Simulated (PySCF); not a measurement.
Gas-phase reaction: 6 F + 3 InCl → 2 InF₃ + InCl₃

Energies from PySCF, thermal terms from the rigid-rotor harmonic-oscillator model, ideal gas at 1 bar. † marks an energy on the PBE0/def2-TZVP geometry and frequencies; other levels use their own. MP2 freezes the core. Open shells (unrestricted): F (multiplicity 2, electronic degeneracy 6); the rest are closed-shell singlets. Spin-orbit splitting is ignored; it lowers the true energy and changes the entropy of F. B3LYP is the form with VWN-RPA correlation. In: scalar-relativistic def2 core potential, no spin-orbit coupling. MP2 isn't extrapolated to the basis-set limit; its ΔH°(298 K) is -2142.3 kJ in def2-SVP and -2164.3 kJ in def2-TZVPP. The harmonic model lacks anharmonicity and excited electronic states, which grow with temperature; levels with a mode under 35 cm⁻¹ are left out. Soft modes under 120 cm⁻¹ make the harmonic entropy rough for InCl₃.

```csv
level,"ΔE electronic, kJ","ΔH°(298 K), kJ","ΔS°(298 K), J/K","ΔG°(800 K), kJ"
B3LYP/def2-TZVP†,-1970,-1955,-747,-1356
HF/def2-TZVP†,-1291,-1276,-747,-677
MP2/def2-SVP†,-2157,-2142,-747,-1543
MP2/def2-TZVPP†,-2179,-2164,-747,-1565
PBE/def2-SVP,-2116,-2102,-739,-1510
PBE/def2-TZVP†,-2144,-2129,-747,-1530
LDA/def2-TZVP†,-2559,-2544,-747,-1945
ωB97M-V/def2-TZVP†,-2090,-2075,-747,-1476
```
ΔH° is lowest at LDA/def2-TZVP† and highest at HF/def2-TZVP†. No reference value is set beside these.
